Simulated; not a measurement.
# What SiPb (model cell, started as CsCl type) distorts into, part 2 of 3

Aim: this structure of SiPb (model cell, started as CsCl type) is to be tested for unstable modes, and one is followed downhill.

DFT LDA, scalar-relativistic, plane waves, PAW.

So far, highest frequency on the path or at a solved wavevector (cm⁻¹): step 2 (the dispersion) 171. Also lowest frequency on the path (cm⁻¹): step 2 -49.0.

The structure was built from a prototype and need not be the compound's stable phase.

**5. Energy along the mode, all amplitudes (two of the runs are shown above)**

An imaginary frequency means negative curvature, so the energy should fall and then rise again as anharmonic terms take over.

Numbers from this step:

```yaml
depth_at_the_lowest_point_sampled: 28.58 meV/atom
largest_atomic_shift_at_that_point: 0.45 Å
```

Energy from the parent against largest atomic shift:

```csv
largest atomic shift (Å),energy from the parent (meV/atom)
0.000,0
0.040,-0.141
0.080,-0.62
0.140,-2.21
0.220,-6.51
0.320,-15.8
0.450,-28.6
0.600,-14.6
```

Displacement at unit largest shift by atom:

```csv
atom,x (Å),y (Å),z (Å),size
Pb1,0.00,0.00,0.33,0.33
Pb2,0.00,0.00,-0.33,0.33
Si3,0.00,1.00,0.00,1.00
Si4,0.00,-1.00,0.00,1.00
```

The lowest of the steps tried is at 0.45 Å, 28.6 meV/atom below the parent; the bottom of the well need not coincide with a step.

**6. Relaxing from the distorted cell**

Starting from the lowest point found, all atoms and the cell are let go, so that strain and other modes of the same symmetry can join in.

Contents of input.yaml:

```yaml
crystal:
  lattice:
    - [-3.5460626795, 0.0, 0.0]
    - [0.0, -3.5460626795, -3.5460626795]
    - [0.0, -3.5460626795, 3.5460626795]
  atoms:
    - { symbol: Pb, position: [1.0, 0.4787966087, 0.5212033913] }
    - { symbol: Pb, position: [1.0, 1.0212033913, 0.9787966087] }
    - { symbol: Si, position: [0.5, -0.0634506551, 0.4365493449] }
    - { symbol: Si, position: [0.5, 0.5634506551, 0.0634506551] }
kpoints:
  mp_grid: { grid: [10, 8, 8] }
hamiltonian:
  xc: lda
scf:
  occupations: { method: methfessel_paxton, width: 0.15 }
output:
  forces: true
  stress: true
  eigenvalues: true
relax:
  adjacent_minimum: "off"
  f_tol: 0.002
  max_steps: 120
  cell: { stress_tol: 0.03 }
```

Command:

```
dft run input.yaml --threads 4 --pin off --max-ram 7168MiB --backend cpu --events-out ev --progress --plain --runs-dir out
```

Numbers of over 12 decimals in the logs are rounded to 6 here.

The program printed:

```text
[...]
Crystal: 4 atoms, lattice volume = 89.180 Å³
Basis set: ecut = 420 eV, 1767 PW (Γ)
Bands: 22, of which v1, the nominal top of the filled ones, is band 18 counted from 1 (17 counted from 0)
Symmetry: 8 space group operations
[...]
k-points: 126 of 640
[...]
SCF iter   1: F=—  HF=-24419.979344 eV  |F-HF|=—  |Δ(HF+E_count)|=         —  Δρ=5.14e-3  dr2=1.77e-2  ethr=1.77e-3  ⟨swp⟩=6.5  Hψ=14377  notcnv=0
[...]
SCF iter   6: F=-24419.972592 eV  HF=-24419.972592 eV  |F-HF|=2.85e-8  |Δ(HF+E_count)|=   1.89e-8  S|Δr|=    0.00e0  Δρ=7.31e-6  dr2=4.72e-8  ethr=2.78e-10  ⟨swp⟩=7.4  Hψ=15069  notcnv=0
SCF 1 converged in 6 iterations: F = -24419.972592 eV  dr2 = 4.72e-8
[...]
relax step   1: F+E_penalty+E_count = -24419.97259187 eV  Δ(F+E_penalty+E_count) = +0.000e0 eV  max|allowed force component| = 2.778e-1 eV/Å  Δτ_max = 0.0000 Å  P = +2.222 GPa  Ω = 89.180 Å³  (6 SCF iters, dr2 threshold 1.00e-7 eV, accepted)
Crystal: 4 atoms, lattice volume = 93.457 Å³
Basis set: ecut = 420 eV, 1831 PW (Γ)
[...]
SCF iter   5: F=-24420.097440 eV  HF=-24420.097440 eV  |F-HF|=7.43e-8  |Δ(HF+E_count)|=   7.87e-7  S|Δr|=    0.00e0  Δρ=1.29e-5  dr2=2.52e-7  ethr=1.11e-9  ⟨swp⟩=5.5  Hψ=15088  notcnv=0
SCF 2 converged in 5 iterations: F = -24420.097440 eV  dr2 = 2.52e-7
relax step   2: F+E_penalty+E_count = -24420.09743957 eV  Δ(F+E_penalty+E_count) = -1.248e-1 eV  max|allowed force component| = 3.142e-1 eV/Å  Δτ_max = 0.0336 Å  P = -1.225 GPa  Ω = 93.457 Å³  energy of the carried Pulay correction = -7.296e-4 eV  (5 SCF iters, dr2 threshold 4.00e-7 eV, accepted)
Crystal: 4 atoms, lattice volume = 92.599 Å³
Basis set: ecut = 420 eV, 1823 PW (Γ)
[...]
SCF iter   6: F=-24420.103086 eV  HF=-24420.103086 eV  |F-HF|=9.53e-9  |Δ(HF+E_count)|=   1.28e-8  S|Δr|=    0.00e0  Δρ=5.25e-6  dr2=3.49e-8  ethr=1.11e-9  ⟨swp⟩=7.1  Hψ=13224  notcnv=0
SCF 3 converged in 6 iterations: F = -24420.103086 eV  dr2 = 3.49e-8
relax step   3: F+E_penalty+E_count = -24420.10308571 eV  Δ(F+E_penalty+E_count) = -5.646e-3 eV  max|allowed force component| = 1.108e0 eV/Å  Δτ_max = 0.1158 Å  P = +1.089 GPa  Ω = 92.599 Å³  energy of the carried Pulay correction = -5.860e-4 eV  (6 SCF iters, dr2 threshold 4.00e-7 eV, accepted)
[... from here on, the SCF cycles and remarks between the steps are left out ...]
relax step   4: F+E_penalty+E_count = -24420.17341343 eV  Δ(F+E_penalty+E_count) = -7.033e-2 eV  max|allowed force component| = 1.329e-1 eV/Å  Δτ_max = 0.1037 Å  P = -0.466 GPa  Ω = 92.388 Å³  energy of the carried Pulay correction = -5.505e-4 eV  (6 SCF iters, dr2 threshold 4.00e-7 eV, accepted)
relax step   5: F+E_penalty+E_count = -24420.18611648 eV  Δ(F+E_penalty+E_count) = -1.270e-2 eV  max|allowed force component| = 7.638e-2 eV/Å  Δτ_max = 0.0454 Å  P = +0.061 GPa  Ω = 91.358 Å³  energy of the carried Pulay correction = -3.759e-4 eV  (5 SCF iters, dr2 threshold 4.00e-7 eV, accepted)
relax step   6: F+E_penalty+E_count = -24420.19115893 eV  Δ(F+E_penalty+E_count) = -5.042e-3 eV  max|allowed force component| = 2.543e-2 eV/Å  Δτ_max = 0.0147 Å  P = +0.172 GPa  Ω = 91.208 Å³  energy of the carried Pulay correction = -3.503e-4 eV  (4 SCF iters, dr2 threshold 4.00e-7 eV, accepted)
relax step   7: F+E_penalty+E_count = -24420.19512005 eV  Δ(F+E_penalty+E_count) = -3.961e-3 eV  max|allowed force component| = 8.835e-2 eV/Å  Δτ_max = 0.0218 Å  P = +0.168 GPa  Ω = 91.152 Å³  energy of the carried Pulay correction = -3.407e-4 eV  (5 SCF iters, dr2 threshold 4.00e-7 eV, accepted)
relax step   8: F+E_penalty+E_count = -24420.19963714 eV  Δ(F+E_penalty+E_count) = -4.517e-3 eV  max|allowed force component| = 1.653e-1 eV/Å  Δτ_max = 0.0248 Å  P = +0.421 GPa  Ω = 90.722 Å³  energy of the carried Pulay correction = -2.670e-4 eV  (5 SCF iters, dr2 threshold 4.00e-7 eV, accepted)
relax step   9: F+E_penalty+E_count = -24420.19785876 eV  Δ(F+E_penalty+E_count) = +1.778e-3 eV  max|allowed force component| = 9.236e-2 eV/Å  Δτ_max = 0.0497 Å  P = -0.074 GPa  Ω = 90.868 Å³  energy of the carried Pulay correction = -2.920e-4 eV  (5 SCF iters, dr2 threshold 4.00e-7 eV, rejected (line search))
relax step  10: F+E_penalty+E_count = -24420.21428409 eV  Δ(F+E_penalty+E_count) = -1.465e-2 eV  max|allowed force component| = 3.582e-2 eV/Å  Δτ_max = 0.0164 Å  P = -0.592 GPa  Ω = 91.836 Å³  energy of the carried Pulay correction = -4.572e-4 eV  (9 SCF iters, accepted)
relax step  11: F+E_penalty+E_count = -24420.22626953 eV  Δ(F+E_penalty+E_count) = -1.199e-2 eV  max|allowed force component| = 9.470e-2 eV/Å  Δτ_max = 0.0245 Å  P = +0.245 GPa  Ω = 90.133 Å³  energy of the carried Pulay correction = -1.656e-4 eV  (5 SCF iters, dr2 threshold 4.00e-7 eV, accepted)
relax step  12: F+E_penalty+E_count = -24420.22577897 eV  Δ(F+E_penalty+E_count) = +4.906e-4 eV  max|allowed force component| = 2.188e-2 eV/Å  Δτ_max = 0.0162 Å  P = -0.443 GPa  Ω = 91.168 Å³  energy of the carried Pulay correction = -3.434e-4 eV  (5 SCF iters, dr2 threshold 4.00e-7 eV, rejected (line search))
relax step  13: F+E_penalty+E_count = -24420.22843154 eV  Δ(F+E_penalty+E_count) = -2.162e-3 eV  max|allowed force component| = 1.093e-2 eV/Å  Δτ_max = 0.0165 Å  P = +0.025 GPa  Ω = 90.616 Å³  energy of the carried Pulay correction = -2.489e-4 eV  (7 SCF iters, accepted)
relax step  14: F+E_penalty+E_count = -24420.22848040 eV  Δ(F+E_penalty+E_count) = -4.887e-5 eV  max|allowed force component| = 5.589e-3 eV/Å  Δτ_max = 0.0017 Å  P = -0.009 GPa  Ω = 90.685 Å³  energy of the carried Pulay correction = -2.607e-4 eV  (5 SCF iters, dr2 threshold 7.60e-9 eV, accepted)
relax step  15: F+E_penalty+E_count = -24420.22849247 eV  Δ(F+E_penalty+E_count) = -1.206e-5 eV  max|allowed force component| = 1.216e-3 eV/Å  Δτ_max = 0.0018 Å  P = -0.001 GPa  Ω = 90.680 Å³  energy of the carried Pulay correction = -2.598e-4 eV  (4 SCF iters, dr2 threshold 1.95e-9 eV, accepted)
relax step  16: F+E_penalty+E_count = -24420.23832258 eV  Δ(F+E_penalty+E_count) = -9.830e-3 eV  max|allowed force component| = 3.570e-3 eV/Å  Δτ_max = 0.0000 Å  P = +0.156 GPa  Ω = 90.680 Å³  stress off target by 4.59e-1 GPa  SCF on the basis re-selected at this cell (its energy is not comparable with the rows above)  (6 SCF iters)
relax step  17: F+E_penalty+E_count = -24420.23929558 eV  Δ(F+E_penalty+E_count) = -9.730e-4 eV  max|allowed force component| = 6.633e-3 eV/Å  Δτ_max = 0.0030 Å  P = +0.039 GPa  Ω = 90.823 Å³  energy of the carried Pulay correction = -2.227e-5 eV  (4 SCF iters, dr2 threshold 4.00e-7 eV, accepted)
relax step  18: F+E_penalty+E_count = -24420.23933371 eV  Δ(F+E_penalty+E_count) = -3.813e-5 eV  max|allowed force component| = 1.674e-3 eV/Å  Δτ_max = 0.0018 Å  P = -0.016 GPa  Ω = 90.885 Å³  energy of the carried Pulay correction = -3.200e-5 eV  (5 SCF iters, dr2 threshold 1.26e-8 eV, accepted)
[...]
SCF iter   5: F=-24420.239371 eV  HF=-24420.239371 eV  |F-HF|=1.82e-11  |Δ(HF+E_count)|=  2.55e-11  S|Δr|=    0.00e0  Δρ=2.90e-8  dr2=1.67e-12  ethr=1.00e-12  ⟨swp⟩=5.3  Hψ=12103  notcnv=0
SCF 19 converged in 5 iterations: F = -24420.239371 eV  dr2 = 1.67e-12
relax step  19: F+E_penalty+E_count = -24420.23937140 eV  Δ(F+E_penalty+E_count) = -3.769e-5 eV  max|allowed force component| = 1.621e-3 eV/Å  Δτ_max = 0.0000 Å  P = -0.016 GPa  Ω = 90.885 Å³  stress off target by 2.70e-2 GPa  SCF on the basis re-selected at this cell (its energy is not comparable with the rows above)  (5 SCF iters)
[...]
SCF converged after 5 iterations
[...]
Free energy (F): -24420.239371 eV
[...]
Internal energy: -24420.237966 eV  (E = F + TS)
E sigma→0 (E₀):  -24420.239020 eV
Entropy (-TS):   -0.001405 eV (-0.351 meV/atom)
Fermi energy:    10.372582 eV
[...]
--- Forces (eV/Å), atoms counted from 1 ---
  atom   1  Pb     0.00000000     0.00000000    -0.00019201
  atom   2  Pb     0.00000000     0.00000000     0.00019201
  atom   3  Si     0.00000000     0.00162080     0.00000000
  atom   4  Si     0.00000000    -0.00162080     0.00000000
  max |Σ_I F_I| component: 0.00e0 eV/Å
--- Stress (GPa, compression-positive) ---
       -0.022852       0.000000       0.000000
        0.000000      -0.026987       0.000000
        0.000000       0.000000       0.001272
  P = ⅓ Tr σ = -0.0162 GPa (-0.162 kbar)
--- Band table (eV; the first three rows and the last of 126) ---
  k-point 0: bands = [... 14 lower, 5.7423, 7.0859, 7.1980, 11.9770, 12.0619, 12.6135, 15.2301, 15.6006]
  k-point 1: bands = [... 14 lower, 6.0353, 6.6471, 8.0414, 11.0500, 12.0560, 13.6944, 15.1049, 15.6354]
  k-point 2: bands = [... 14 lower, 5.9082, 7.7337, 8.5578, 10.4639, 12.2809, 14.3118, 14.7408, 15.6758]
  k-point 125: bands = [... 14 lower, 5.5132, 5.5908, 6.3479, 6.5977, 12.4047, 12.4795, 13.9929, 14.0249]
--- Relaxed structure (17 steps of the walk, 15 accepted, 2 SCFs on fresh bases) ---
  F+E_penalty+E_count = -24420.23937140 eV   max|allowed force component| = 1.621e-3 eV/Å   (the final SCF, on the basis selected at the relaxed cell)
  cell:  # Å, volume = 90.8853 Å³
    - [-3.223201, 0.0, 0.0]
    - [0.0, -3.328165, -4.236153]
    - [0.0, -3.328165, 4.236153]
  atoms:
    - { symbol: Pb, position: [1.0, 0.455866, 0.544134] }
    - { symbol: Pb, position: [1.0, 1.044134, 0.955866] }
    - { symbol: Si, position: [0.5, -0.070029, 0.429971] }
    - { symbol: Si, position: [0.5, 0.570029, 0.070029] }
```

The job ended after 80 s (4 threads of Arm Neoverse V1, shared host; peak memory 0.54 GiB).

The steps of the relaxation:

```csv
step,energy less that of the first step (eV),largest force component (eV/Å),pressure (GPa),volume (Å³)
1,0.0000,0.2778,2.22,89.18
2,-0.1248,0.3142,-1.23,93.46
3,-0.1305,1.1080,1.09,92.60
4,-0.2008,0.1329,-0.47,92.39
5,-0.2135,0.0764,0.06,91.36
6,-0.2186,0.0254,0.17,91.21
7,-0.2225,0.0883,0.17,91.15
8,-0.2270,0.1653,0.42,90.72
9,-0.2253,0.0924,-0.07,90.87
10,-0.2417,0.0358,-0.59,91.84
11,-0.2537,0.0947,0.25,90.13
12,-0.2532,0.0219,-0.44,91.17
13,-0.2558,0.0109,0.02,90.62
14,-0.2559,0.0056,-0.01,90.69
15,-0.2559,0.0012,0.00,90.68
16*,-0.2657,0.0036,0.16,90.68
17,-0.2667,0.0066,0.04,90.82
18,-0.2667,0.0017,-0.02,90.89
19*,-0.2668,0.0016,-0.02,90.89
```

Relaxation steps marked * repeat the geometry before them on a plane-wave basis chosen anew for their cell, so energy and pressure can jump there. Relaxation steps 9, 12 were tried and not accepted.

Forces are held to the 8 operations that the run works with; a distortion that breaks them can't arise in this run.

```csv
cell as run,before,after,change
a (Å),3.546,3.223,-9.1 %
b (Å),5.015,5.387,+7.4 %
c (Å),5.015,5.387,+7.4 %
α (°),90.00,103.69,+15.2 %
volume (Å³/atom),22.30,22.72,+1.9 %
```

The atoms that moved most (Å, as changes of fractional coordinates times the final cell):

```csv
atom,dx,dy,dz,length
Pb2,0.000,0.000,-0.194,0.194
Pb1,0.000,0.000,0.194,0.194
Si3,0.000,0.044,0.000,0.044
Si4,0.000,-0.044,0.000,0.044
```

Final coordinates:

```xyz
4
Lattice="-3.2232 0.0000 0.0000 0.0000 -3.3282 -4.2362 0.0000 -3.3282 4.2362" Properties=species:S:1:pos:R:3 pbc="T T T"
Pb   -3.2232   -3.3282    0.3739
Pb   -3.2232   -6.6563   -0.3739
Si   -1.6116   -1.1979    2.1181
Si   -1.6116   -2.1302   -2.1181
```

Numbers from this step:

| Quantity | Value |
| --- | --- |
| pressure | -0.01619 GPa |
| volume per atom | 22.72 Å³ |

The distorted start has space group Cmmm; the relaxation ends in Cmmm.

**7. The new phase in its own primitive cell**

The relaxed structure is symmetrised, reduced to its primitive cell and relaxed tightly, as its phonons need.

input.yaml, the sections that differ from step 6:

```yaml
crystal:
  lattice:
    - [3.3281647028, -4.236153068, 0.0]
    - [3.3281647028, 4.236153068, 0.0]
    - [0.0, 0.0, 3.2232011774]
  atoms:
    - { symbol: Pb, position: [0.2941337829, 0.7058662171, 0.0] }
    - { symbol: Pb, position: [0.7058662171, 0.2941337829, 0.0] }
    - { symbol: Si, position: [0.1799708348, 0.1799708348, 0.5] }
    - { symbol: Si, position: [0.8200291652, 0.8200291652, 0.5] }
kpoints:
  mp_grid: { grid: [8, 8, 12] }
relax:
  adjacent_minimum: "off"
  f_tol: 0.001
  max_steps: 60
  cell: { stress_tol: 0.01 }
# hamiltonian, scf, output: as in step 6
```

The program printed:

```text
[...]
Crystal: 4 atoms, lattice volume = 90.885 Å³
Basis set: ecut = 420 eV, 1783 PW (Γ)
Bands: 22, of which v1, the nominal top of the filled ones, is band 18 counted from 1 (17 counted from 0)
Symmetry: 8 space group operations
[...]
k-points: 147 of 768
[...]
--- Relaxed structure (5 steps of the walk, 5 accepted, 1 SCFs on fresh bases) ---
[...]
cell:  # Å, volume = 90.7906 Å³
    - [3.313646, -4.199176, 0.0]
    - [3.313646, 4.199176, 0.0]
    - [0.0, 0.0, 3.262425]
  atoms:
    - { symbol: Pb, position: [0.292886, 0.707114, 0.0] }
    - { symbol: Pb, position: [0.707114, 0.292886, 0.0] }
    - { symbol: Si, position: [0.181378, 0.181378, 0.5] }
    - { symbol: Si, position: [0.818622, 0.818622, 0.5] }
[key lines of the parts left out:]
SCF converged after 6 iterations
Free energy (F): -24420.242102 eV
Fermi energy:    10.353062 eV
P = ⅓ Tr σ = -0.0029 GPa (-0.029 kbar)
```

It took 31 s on 4 threads; peak memory 0.59 GiB.

Step by step:

```csv
step,energy less that of the first step (eV),largest force component (eV/Å),pressure (GPa),volume (Å³)
1,0.0000,0.0314,-0.08,90.89
2,-0.0045,0.0188,0.01,90.81
3,-0.0046,0.0120,0.03,90.76
4,-0.0046,0.0083,-0.04,90.82
5,-0.0047,0.0009,0.00,90.79
6*,-0.0047,0.0009,0.00,90.79
```

Relaxation steps marked * repeat the geometry before them on a plane-wave basis chosen anew for their cell, so energy and pressure can jump there.

Forces are held to the 8 operations that the run works with; a distortion that breaks them can't arise in this run.

```csv
"conventional cell, symmetrised",before,after,change
a (Å),6.656,6.627,-0.4 %
b (Å),8.472,8.398,-0.9 %
c (Å),3.223,3.262,+1.2 %
volume (Å³/atom),22.72,22.70,-0.1 %
```

The atoms that moved most (Å, as changes of fractional coordinates times the final cell):

```csv
atom,dx,dy,dz,length
Pb1,0.000,0.010,0.000,0.010
Pb2,0.000,-0.010,0.000,0.010
Si3,0.009,0.000,0.000,0.009
Si4,-0.009,0.000,0.000,0.009
```

Final coordinates:

```xyz
4
Lattice="3.3136 -4.1992 0.0000 3.3136 4.1992 0.0000 0.0000 0.0000 3.2624" Properties=species:S:1:pos:R:3 pbc="T T T"
Pb    3.3136    1.7394    0.0000
Pb    3.3136   -1.7394    0.0000
Si    1.2020    0.0000    1.6312
Si    5.4252    0.0000    1.6312
```

Numbers from this step:

| Quantity | Value |
| --- | --- |
| pressure | -0.002888 GPa |
| volume per atom | 22.70 Å³ |

The largest force component left is 0.94 meV/Å and the pressure is -0.003 GPa, within the tolerances set. The cell now holds 22.70 Å³/atom.

[end of part 2 of 3]

[Logs are printed without paths, hosts, clocks, repeated set-up lines and the standing remarks that a program may print on its own settings, such as how far it seeks lower states.]

[Hosts, paths, dates, database ids (printed as entryN), source tags and the programs' standing remarks are cut or masked in the printed files.]
